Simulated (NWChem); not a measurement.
```csv
,SMILES,formula,geometry optimised at
A,F[SiH2][SeH],SiH3SeF,B3LYP/6-31G* (spherical d)
B,[OH2]->[Cu][S]C,CH5CuOS,PBE0/def2-SVP
C,[CH3][Hf](=[S])[Cl],CH3ClHfS,PBE-D3(BJ)/def2-SVP
D,[CH3][Cd][SeH],CH4CdSe,PBE0/def2-SVP
```

Q: Rank by dipole moment, lowest first, as NWChem gives it at MPW1K/def2-SVP; def2 core potentials past Kr. Flexible species stand in one conformer each, which need not be the lowest.

A: A (1.33 D), D (2.13 D), C (6.24 D), B (7.92 D)
